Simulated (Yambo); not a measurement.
Quantum ESPRESSO input (LDA, PseudoDojo standard norm-conserving files, scalar-relativistic) whose wavefunctions are converted with p2y:

```
&CONTROL
  calculation = 'nscf'
  pseudo_dir = './pseudo'
  outdir = './out'
/
&SYSTEM
  ibrav = 0
  nat = 10
  ntyp = 4
  ecutwfc = 96.0
  ecutrho = 384.0
  occupations = 'fixed'
  force_symmorphic = .true.
  nbnd = 224
/
&ELECTRONS
  conv_thr = 1e-08
  diago_full_acc = .true.
  diago_thr_init = 1e-08
/
ATOMIC_SPECIES
F 18.9984 F.upf
Na 22.9898 Na.upf
K 39.0983 K.upf
Co 58.9332 Co.upf
CELL_PARAMETERS angstrom
  0.000000000000   4.141460000000   4.141460000000
  4.141460000000   0.000000000000   4.141460000000
  4.141460000000   4.141460000000   0.000000000000
ATOMIC_POSITIONS crystal
F   0.226190000000   0.226190000000   0.773810000000
F   0.773810000000   0.773810000000   0.226190000000
F   0.773810000000   0.226190000000   0.226190000000
F   0.226190000000   0.773810000000   0.773810000000
F   0.226190000000   0.773810000000   0.226190000000
F   0.773810000000   0.226190000000   0.773810000000
Na   0.500000000000   0.500000000000   0.500000000000
K   0.250000000000   0.250000000000   0.250000000000
K   0.750000000000   0.750000000000   0.750000000000
Co   0.000000000000   0.000000000000   0.000000000000
K_POINTS automatic
1 1 1 0 0 0
```

Yambo's initialisation report on symmetry, reciprocal space, the k grid and the gaps on this mesh:

```
  [02.02] Symmetries
  ==================

  Inversion symmetry    : yes
  Spatial inversion     : yes
  Inversion index       :  25
  K-space Time-reversal : no
  Magnetic symmetries   : no
  Group table correct   : yes
  Symmetries units      :  [cc]

  [02.03] Reciprocal space
  ========================

  nG shells         :   797
  nG charge         :  121989
  nG WFs            :  15185
  nC WFs            :  15185
  G-vecs. in first 79 shells:  [ Number ]
     1    9   15   27   51   59   65   89  113
    137   169   181   229   259   283   307   331   339
    387   411   459   531   537   561   609   645   701
    725   749   821   869   893   941   965  1037  1067
   1139  1211  1243  1291  1363  1411  1459  1471  1591
   1639  1687  1759  1807  1837  1893  1917  1989  2085
   2109  2133  2229  2277  2397  2421  2445  2565  2637
   2685  2733  2741  2837  2891  2975  3071  3119  3143
    3215   3287   3383   3479   3527   3647   3695
  ...
  Shell energy in first 79 shells:  [ mHa ]
    0.00000      241.705      322.274      644.548      886.253      966.822      1289.10      1530.80      1611.37
    1933.64      2175.35      2578.19      2819.90      2900.46      3222.74      3464.44      3545.01      3867.29
    4108.99      4189.56      4511.83      4753.54      5156.38      5398.09      5478.66      5800.93      6042.63
    6123.20      6445.48      6687.18      6767.75      7090.02      7331.73      7734.57      7976.28      8056.85
    8379.12      8620.83      8701.39      9265.37      9345.94      9668.22      9909.92      10312.8      10554.5
    10635.0      10957.3      11199.0      11279.6      11601.9      11843.6      11924.1      12246.4      12488.1
    12891.0      13132.7      13213.2      13535.5      13777.2      13857.8      14180.0      14421.8      14502.3
    14824.6      15066.3      15469.1      15710.9      15791.4      16113.7      16355.4      16436.0      16758.2
    16999.9      17080.5      17402.8      17644.5      18047.3      18289.0      18369.6
  ...

  [02.04] K-grid lattice
  ======================

  Compatible Grid is   : 0D
  K lattice UC volume  :  0.258733 [a.u.]

  IBZ K-points                                      :  1
  BZ  K-points                                      :  1

  K/Q-points units:
  rlu = crystal or reduced units; cc = cartesian coordinates; iku = interal k-units

  K [1]          [rlu]:  0.000000  0.000000  0.000000
         WF components:  15185

  [02.05] Energies & Occupations
  ==============================

  [X] === General ===
  [X] Electronic Temperature                        :  0.000000  0.000000 [eV K]
  [X] Bosonic    Temperature                        :  0.000000  0.000000 [eV K]
  [X] Finite Temperature mode                       : no
  [X] El. density                                   :  0.60535E+24 [cm-3]
  [X] Fermi Level                                   :  4.052846 [eV]

  [X] === Gaps and Widths ===
  [X] Conduction Band Min                           :  1.351278 [eV]
  [X] Valence Band Max                              :  0.000000 [eV]
  [X] Filled Bands                                  :   43
  [X] Empty Bands                                   :   44  224
  [X] Direct Gap                                    :  1.351278 [eV]
  [X] Direct Gap localized at k                     :  1
```
The gaps are LDA values on this mesh alone; only operations without fractional translations are kept.

Geometry of the Materials Project entry, not relaxed at this level.

The runs are not spin-polarised; magnetic order was not tried.
